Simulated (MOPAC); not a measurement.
MOPAC input (AM1):

```
AM1 PRECISE GNORM=0.05 LET XYZ CHARGE=1 GEO-OK AUX(PRECISION=9) THREADS=1
HBN

B    -0.00000000 1   -0.00000000 1   -0.81583100 1
N     0.00000000 1    0.00000000 1    0.38359500 1
H     0.00000000 1    0.00000000 1    1.39399100 1
```

Output:

```
 *******************************************************************************
 **                                                                           **
 **                              MOPAC v23.2.5                                **
 **                                                                           **
 *******************************************************************************
 ** MOPAC's Digital Object Identifier: https://doi.org/10.5281/zenodo.6511958 **
 **                                                                           **
 ** Please cite the open-source release paper for use of this MOPAC version:  **
 ** J. E. Moussa and J. J. P. Stewart (2026)                                  **
 ** MOPAC: An open-source semiempirical molecular orbital program             **
 ** J. Open Source Softw., 11(119), 8025, https://doi.org/10.21105/joss.08025 **
 *******************************************************************************

                              AM1 CALCULATION RESULTS

 *******************************************************************************
 *  AM1        - The AM1 Hamiltonian to be used
 *  GEO-OK     - OVERRIDE INTERATOMIC DISTANCE AND OTHER SAFETY CHECKS
 *
 *
 *
 *                 CHARGE ON SYSTEM = +1
 *
 *
 *
 *  LET        - OVERRIDE SOME SAFETY CHECKS
 *  PRECISE    - TIGHTER CRITERIA TO BE USED
 *  XYZ        - CARTESIAN COORDINATE SYSTEM TO BE USED
 *  GNORM      - EXIT WHEN GRADIENT NORM DROPS BELOW 0.050
 *  AUX        - OUTPUT AUXILIARY INFORMATION
 *******************************************************************************
AM1 PRECISE GNORM=0.05 LET XYZ CHARGE=1 GEO-OK AUX(PRECISION=9) THREADS=1
 HBN

   ATOM   CHEMICAL          X               Y               Z
  NUMBER   SYMBOL      (ANGSTROMS)     (ANGSTROMS)     (ANGSTROMS)

     1       B         -0.00000000  *  -0.00000000  *  -0.81583100  *
     2       N          0.00000000  *   0.00000000  *   0.38359500  *
     3       H          0.00000000  *   0.00000000  *   1.39399100  *

          CARTESIAN COORDINATES

    NO.       ATOM           X           Y           Z

     1         B         -0.0000     -0.0000     -0.8158
     2         N          0.0000      0.0000      0.3836
     3         H          0.0000      0.0000      1.3940

  H: (AM1): M.J.S. DEWAR ET AL, J. AM. CHEM. SOC. 107 3902-3909 (1985)
  B: (AM1): M.J.S. DEWAR ET AL, ORGANOMETALLICS, 7, 513-521 (1988)
  N: (AM1): M.J.S. DEWAR ET AL, J. AM. CHEM. SOC. 107 3902-3909 (1985)

           Empirical Formula: H N B  =     3 atoms

      MOLECULAR POINT GROUP   :   C*v

      RHF CALCULATION, NO. OF DOUBLY OCCUPIED LEVELS = 4

          Geometry optimization using EF

          DIAGONAL MATRIX USED AS START HESSIAN

 CYCLE:     1  GRAD.:   236.673 HEAT:  351.5949
 CYCLE:     2  GRAD.:  1241.522 HEAT:  429.1831
 CYCLE:     3  GRAD.:   200.500 HEAT:  350.5836
 CYCLE:     4  GRAD.:   104.825 HEAT:  350.4692
 CYCLE:     5  GRAD.:    30.553 HEAT:  345.2190
 CYCLE:     6  GRAD.:    12.172 HEAT:  344.8693
 CYCLE:     7  GRAD.:     1.315 HEAT:  344.8081
 CYCLE:     8  GRAD.:     0.090 HEAT:  344.8076
 CYCLE:     9  GRAD.:     0.003 HEAT:  344.8076

     GRADIENT =  0.00291 IS LESS THAN CUTOFF =  0.05000

 -------------------------------------------------------------------------------
 AM1 PRECISE GNORM=0.05 LET XYZ CHARGE=1 GEO-OK AUX(PRECISION=9) THREADS=1
 HBN

     GEOMETRY OPTIMISED USING EIGENVECTOR FOLLOWING (EF).
     SCF FIELD WAS ACHIEVED

                              AM1 CALCULATION
                                                       MOPAC v23.2.5 Linux

          FINAL HEAT OF FORMATION =        344.80763 KCAL/MOL =    1442.67514 KJ/MOL

          COSMO AREA              =         63.27 SQUARE ANGSTROMS
          COSMO VOLUME            =         45.59 CUBIC ANGSTROMS

          GRADIENT NORM           =          0.00291          =       0.00168 PER ATOM
          IONIZATION POTENTIAL    =         20.068408 EV
          HOMO LUMO ENERGIES (EV) =        -20.068-11.598
          NO. OF FILLED LEVELS    =          4
          MOLECULAR WEIGHT        =         25.8246         POINT GROUP:  C*v

          MOLECULAR DIMENSIONS (Angstroms)

            Atom       Atom       Distance
            H     3    B     1     2.12193
            N     2    B     1     0.00000
            N     2    H     3     0.00000

          SCF CALCULATIONS        =         10

   ATOM   CHEMICAL          X               Y               Z
  NUMBER   SYMBOL      (ANGSTROMS)     (ANGSTROMS)     (ANGSTROMS)

     1       B         -0.00000000  *   0.00000000  *  -0.77105578  *
     2       N          0.00000000  *  -0.00000000  *   0.35582665  *
     3       H         -0.00000000  *   0.00000000  *   1.35087100  *

                             CARTESIAN COORDINATES

   1    B       -0.000000000     0.000000000    -0.771055775
   2    N        0.000000000    -0.000000000     0.355826648
   3    H       -0.000000000     0.000000000     1.350870997

           Empirical Formula: H N B  =     3 atoms

      MOLECULAR POINT GROUP   :   C*v

                  EIGENVALUES
 -42.21639 -27.05848 -20.06841 -20.06841 -11.59829  -3.52081  -3.52081  -2.60042
   0.66490

              NET ATOMIC CHARGES AND DIPOLE CONTRIBUTIONS

  ATOM NO.   TYPE          CHARGE      No. of ELECS.   s-Pop       p-Pop
    1          B           0.825051        2.1749     0.85795     1.31700
    2          N          -0.275386        5.2754     1.45980     3.81558
    3          H           0.450336        0.5497     0.54966
 DIPOLE           X         Y         Z       TOTAL
 POINT-CHG.    -0.000     0.000    -0.234     0.234
 HYBRID         0.000     0.000    -1.982     1.982
 SUM            0.000     0.000    -2.217     2.217

          ATOMIC ORBITAL ELECTRON POPULATIONS

     Atom    s        px        py        pz
    1  B   0.85795   0.56947   0.56947   0.17807
    2  N   1.45980   1.43053   1.43053   0.95451
    3  H   0.54966

 **********************
 *                    *
 * JOB ENDED NORMALLY *
 *                    *
 **********************

 == MOPAC DONE ==
```

The dipole moment of an ion depends on the origin.

The geometry given is a B3LYP-D3(BJ)/def2-TZVP minimum.
